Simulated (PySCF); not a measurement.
Gas-phase reaction: 2 SnO₂ + 4 H = Sn₂O₂ + 2 H₂O

Method: PySCF energies plus ideal-gas RRHO corrections (1 bar). † marks an energy on the PBE0/def2-TZVP geometry and frequencies. Open shells (unrestricted): H (multiplicity 2); the rest are closed-shell singlets. Sn: scalar-relativistic def2 core potential, no spin-orbit coupling. SnO₂, Sn₂O₂: computed as isolated molecules; such fragments, hydroxides, amides, oligomers or adducts are transient or little studied in the gas.

LDA/def2-TZVP† gives ΔH°(298 K) = -1684 kJ.

Task: What do PBE/def2-TZVP†, PBE0/def2-QZVP†, ωB97M-V/def2-TZVP† give?

Result: PBE/def2-TZVP†: -1527 kJ; PBE0/def2-QZVP†: -1654 kJ; ωB97M-V/def2-TZVP†: -1698 kJ. For scale, ΔH°(298 K) is -1684 kJ at this level, -1698 kJ at ωB97M-V/def2-TZVP†, and runs from -1698 to -1527 kJ over the 18 levels computed.
